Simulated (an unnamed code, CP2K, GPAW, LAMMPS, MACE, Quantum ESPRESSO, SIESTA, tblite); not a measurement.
# CP2K runs on amorphous 29Ga2O3-71GeO2 (mol %) (86 atoms), part 2 of 2

Wanted: CP2K inputs and outputs for amorphous 29Ga2O3-71GeO2 (mol %) (86 atoms), checked against a plane-wave reference.

Program: CP2K 2026.2; the method stands at each step. Banners, paths, timers and routine set-up lines are dropped from the logs unmarked, and long logs keep their key lines alone; longer cuts are marked.

So far. Step 2 (PBE, DZVP-MOLOPT-SR, 800/50 Ry, diagonalisation): Forces lie 7.6 % from the reference's.

## 3. PBE, DZVP-MOLOPT-SR, 280/50 Ry, diagonalisation

Method: Kohn-Sham DFT, PBE, GTH-PBE pseudopotentials, Gaussian and plane waves, DZVP-MOLOPT-SR-GTH, diagonalisation.

input.inp

```
&GLOBAL
  PROJECT cell
  RUN_TYPE ENERGY_FORCE
  PRINT_LEVEL LOW
&END GLOBAL
&FORCE_EVAL
  METHOD QS
  STRESS_TENSOR ANALYTICAL
  &DFT
    BASIS_SET_FILE_NAME BASIS_MOLOPT
    POTENTIAL_FILE_NAME GTH_POTENTIALS
    &MGRID
      CUTOFF 280
      REL_CUTOFF 50
    &END MGRID
    &QS
      EPS_DEFAULT 1.0E-12
    &END QS
    &SCF
      SCF_GUESS ATOMIC
      EPS_SCF 1.0E-06
      MAX_SCF 200
      ADDED_MOS 14
      &DIAGONALIZATION
        ALGORITHM STANDARD
      &END DIAGONALIZATION
      &SMEAR ON
        METHOD FERMI_DIRAC
        ELECTRONIC_TEMPERATURE [K] 580
      &END SMEAR
      &MIXING
        METHOD BROYDEN_MIXING
        ALPHA 0.3
        NBROYDEN 8
      &END MIXING
      &PRINT
        &RESTART OFF
        &END RESTART
      &END PRINT
    &END SCF
    &XC
      &XC_FUNCTIONAL PBE
      &END XC_FUNCTIONAL
    &END XC
    &PRINT
      &MULLIKEN ON
      &END MULLIKEN
      &HIRSHFELD ON
        SHAPE_FUNCTION DENSITY
      &END HIRSHFELD
      &MO ON
        EIGENVALUES T
        OCCUPATION_NUMBERS T
        MO_INDEX_RANGE 279 302
        &EACH
          QS_SCF 0
        &END EACH
        ADD_LAST NUMERIC
      &END MO
    &END PRINT
  &END DFT
  &SUBSYS
    &CELL
      A 11.14215 0.00000 0.00000
      B 0.00000 11.14215 0.00000
      C 0.00000 0.00000 11.14215
    &END CELL
    &TOPOLOGY
      COORD_FILE_NAME structure.xyz
      COORD_FILE_FORMAT XYZ
    &END TOPOLOGY
    &KIND Ga
      BASIS_SET DZVP-MOLOPT-SR-GTH-q13
      POTENTIAL GTH-PBE-q13
    &END KIND
    &KIND Ge
      BASIS_SET DZVP-MOLOPT-SR-GTH-q4
      POTENTIAL GTH-PBE-q4
    &END KIND
    &KIND O
      BASIS_SET DZVP-MOLOPT-SR-GTH-q6
      POTENTIAL GTH-PBE-q6
    &END KIND
  &END SUBSYS
  &PRINT
    &FORCES ON
    &END FORCES
    &STRESS_TENSOR ON
    &END STRESS_TENSOR
  &END PRINT
&END FORCE_EVAL
```

structure.xyz

```xyz
86

Ga 9.00152 3.27925 6.39805
Ga 8.91405 10.57212 9.69222
Ga 9.95640 6.59638 2.27734
Ga 10.73156 2.37729 8.82659
Ga 5.10990 2.27333 2.52849
Ga 0.76079 10.75251 9.60074
Ga 10.23473 1.29873 0.95600
Ga 10.48721 10.25067 3.63468
Ga 5.33631 0.85204 8.84130
Ga 9.96788 7.04340 5.56851
Ga 10.71496 9.82203 6.61643
Ga 2.73651 10.87474 6.96529
Ga 8.10324 1.57160 3.79067
Ga 8.19427 5.01731 4.54176
Ge 3.80482 9.31651 9.69490
Ge 7.72541 0.04813 7.02223
Ge 0.66151 5.07959 10.70181
Ge 10.47585 7.44507 9.01199
Ge 5.14600 10.15640 1.55879
Ge 2.69473 2.86944 9.58158
[... 62 atom lines left out ...]
O 3.24883 2.44191 2.43200
O 2.64559 3.70332 8.03906
O 9.31216 10.66839 7.62680
O 8.09076 4.35045 11.03340
```

On the command line:

```console
> OMP_NUM_THREADS=2 cp2k.psmp -i input.inp > output.txt
```

Numbers of over 12 decimals in the logs are rounded to 6 here.

What it wrote:

```text
CP2K| version string:                                       CP2K version 2026.2
 CP2K| Input file name                                                 input.inp
 GLOBAL| Basis set file name                                        BASIS_MOLOPT
 GLOBAL| Potential file name                                      GTH_POTENTIALS
 GLOBAL| Run type                                                   ENERGY_FORCE
 GLOBAL| Total number of message passing processes                             1
 GLOBAL| Number of threads for this process                                    2
[... lines left out ...]
                        Smear method:                                FERMI_DIRAC
[... lines left out ...]
 Number of electrons:                                                        580
[... lines left out ...]
  Step     Update method    Convergence         Total energy    Change
[... lines left out ...]
  *** SCF run converged in    17 steps ***
[... lines left out ...]
  Fermi energy:                                                 0.054096
  Total energy:                                             -1993.577022
  Total energy (extrapolated to T->0):                      -1993.577020
[... lines left out ...]
 MO| E(Fermi):            0.054096 a.u.          1.472039 eV
[... lines left out ...]
     86       O      3       6.000          6.324                        -0.324
  Total Charge                                                           -0.000
 !-----------------------------------------------------------------------------!
 ENERGY| Total FORCE_EVAL ( QS ) energy [hartree]          -1993.577024
 FORCES| Atomic forces [hartree/bohr]
 FORCES|   Atom     x               y               z               |f|
 FORCES|      1  1.27822113E-02 -9.29258279E-02  3.38417523E-02   9.97188980E-02
 FORCES|      2 -2.68260910E-03  2.02177613E-02 -4.83080776E-02   5.24368632E-02
 FORCES|      3 -4.32902124E-02 -2.58030749E-02 -1.14320885E-02   5.16772079E-02
[...]
FORCES|     85  1.56934718E-02 -7.23247549E-03  2.36578574E-02   2.92965523E-02
 FORCES|     86 -3.98830066E-03  5.53911340E-03 -3.35495659E-03   7.60552780E-03
 FORCES| Sum    -4.03168767E-01  1.10142053E-01 -3.25436346E-01
 FORCES| Total atomic force                                       5.29702881E-01
 STRESS| Analytical stress tensor [bar]
 STRESS|                        x                   y                   z
 STRESS|      x        3.16627629914E+03   1.63387678174E+04   2.15358729152E+03
 STRESS|      y        1.63387678174E+04  -1.98575319744E+04  -1.06392852989E+04
 STRESS|      z        2.15358729152E+03  -1.06392852989E+04  -1.94556058193E+03
 STRESS| 1/3 Trace                                            -6.21227208572E+03
```

Against the reference:

```yaml
r_m_s_force_component: 1.459 eV/Å
r_m_s_difference_of_force_components: 1141 meV/Å
longest_difference_of_force_vectors: 7548 meV/Å
force_difference_over_r_m_s_force: 129.6 %
slope_of_forces_against_the_reference_s: 1.035
correlation_of_force_components: 0.6262
spacing_of_highest_filled_and_lowest_empty_level: 1.029 eV
gap_difference: -0.0765 eV
pressure: -0.6212 GPa
pressure_difference: 1.792 GPa
energy_less_the_same_level_run_s: -33.11 meV/atom
r_m_s_force_difference_from_the_same_level_run: 1139 meV/Å
```

This is a coarse setting, run to see what it loses.

Against the first run (7.6 %), the force difference from the reference is 130 %: the grid matters here.

The difference per atom is largest on Ga (4.7 eV/Å on average, against 0.23 on O). The forces add up to 27 eV/Å instead of zero, usually a sign of too coarse a grid.

## 4. Side by side

Differences are against the plane-wave reference, forces as r.m.s. over components; share is that over the reference's r.m.s. force, slope the least-squares factor from reference forces to these. Total energies of different programs have different zeros and aren't compared.

| run | Δ force, r.m.s. (meV/Å) | share (%) | slope | Δ pressure (GPa) | Δ gap (eV) |
| --- | --- | --- | --- | --- | --- |
| reference | - | - | - | - | - |
| CP2K PBE, DZVP-MOLOPT-SR, 800/50 Ry, diagonalisation | 66.9 | 7.60 | 1.007 | 0.824 | -0.0709 |
| CP2K PBE, DZVP-MOLOPT-SR, 280/50 Ry, diagonalisation (coarse) | 1141 | 130 | 1.035 | 1.79 | -0.0765 |

Rows marked coarse were listed beforehand as settings not expected to be converged; some can still land near the reference.

Mean charges by element (e), by run and scheme:

| run | scheme | Ga | Ge | O |
| --- | --- | --- | --- | --- |
| reference | Löwdin | +1.07 | +1.63 | -0.72 |
| CP2K PBE, DZVP-MOLOPT-SR, 800/50 Ry, diagonalisation | Mulliken | +0.81 | +1.48 | -0.66 |
| CP2K PBE, DZVP-MOLOPT-SR, 800/50 Ry, diagonalisation | Hirshfeld | +0.58 | +0.58 | -0.33 |

The reference's Löwdin charges lack the electrons that the projection spills, 0.039 e an atom on average.

Within one program, basis, potentials and functional, energies share a zero. Each run against its twin at the usual cutoff or grid and solver:

```csv
run,twin,Δ energy (meV/atom),"Δ force, r.m.s. (meV/Å)"
"CP2K PBE, DZVP-MOLOPT-SR, 280/50 Ry, diagonalisation","DZVP-MOLOPT-SR, 800/50 Ry, diagonalisation",-33.1,1139
```

## 5. Outcome

| Item | Value |
| --- | --- |
| nearest in forces | CP2K PBE, DZVP-MOLOPT-SR, 800/50 Ry, diagonalisation, 7.6 % |

**Reading.** The PBE run in local orbitals, coarse settings apart, differs by 7.6 % (CP2K PBE, DZVP-MOLOPT-SR, 800/50 Ry, diagonalisation); basis, grid and potentials can all enter. Runs with settings chosen to be coarse differ by 130 % (CP2K PBE, DZVP-MOLOPT-SR, 280/50 Ry, diagonalisation), their programs' other errors included. At the same functional, gaps differ from the reference's 1.11 eV by between -0.08 and -0.07 eV. In pressure, CP2K PBE, DZVP-MOLOPT-SR, 280/50 Ry, diagonalisation misses by +1.8 GPa, at the same functional. Charges hang on scheme and program or settings: among these rows the mean for Ge runs from +0.58 to +1.63 e. The potentials hold different valence shells: 750 electrons in the reference, 580 in CP2K with DZVP-MOLOPT-SR; this bears on differences. The quench rate of 100 K/ps is many orders above laboratory rates, so the cell is likely richer in defects and strain than a real sample. The network of bonds at the start is that of the classical potential that made the cell, and needn't be the one that DFT or experiment would give. The reference's pressure of -2.4 GPa belongs to a cell and atoms that aren't relaxed at this level. The electronic-structure runs sample only Γ, in a cell whose shortest periodic width is 11 Å.

[Also dropped from logs without a mark: logging warnings of Python, and SIESTA's first energy breakdown and zero terms.]

[Logs are printed without paths, hosts, clocks, repeated set-up lines and the standing remarks that a program may print on its own settings, such as how far it seeks lower states.]

[Hosts, paths, dates, database ids (printed as entryN), source tags and the programs' standing remarks are cut or masked in the printed files.]

[This study's Quantum ESPRESSO runs used version 7.5.]
